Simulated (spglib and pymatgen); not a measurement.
## Rb₂NaInBr₆: one structure

A powder of Rb2NaInBr6 is cubic.

Simulated powder pattern, Cu Kα, λ = 1.54184 Å (kinematic, ideal powder, no thermal factors, no anomalous dispersion; the 18 strongest lines at most, above 1 %, up to 2θ = 90°):

```
2θ (°)  I/Imax (%)
------  ----------
13.64           23
15.76           16
22.36           17
26.28          6.9
27.47           83
31.82          100
35.70          7.5
39.24          7.7
41.73          7.4
45.62           71
47.84          5.7
54.08           35
56.70           24
58.61          4.3
66.50           11
73.38           14
75.62           30
84.37           23
```

Task: Assign Miller indices and find the cell.

Result: With 1/d² = (h² + k² + l²)/a², the values of sin²θ stand in the ratios 3 : 4 : 8 : 11 : 12 : 16 : 20 : 24 : 27 : 32 : 35 : 44 : 48 : 51 : 64 : 76 : 80 : 96. Centring F, a = 11.2479 Å, b = 11.2479 Å, c = 11.2479 Å, α = 90.00°, β = 90.00°, γ = 90.00°. Lines: 13.64° (111), 15.76° (200), 22.36° (220), 26.28° (311), 27.47° (222), 31.82° (400), 35.70° (420), 39.24° (422), 41.73° (511)+(333), 45.62° (440), 47.84° (531), 54.08° (622), 56.70° (444), 58.61° (551)+(711), 66.50° (800), 73.38° (662), 75.62° (840), 84.37° (844). The structure behind the pattern has space group Fm-3m (No. 225); the lines alone need not fix it.

Structure: Materials Project mp-1114017, relaxed with DFT. Analysis: spglib and pymatgen, 0.01 Å.
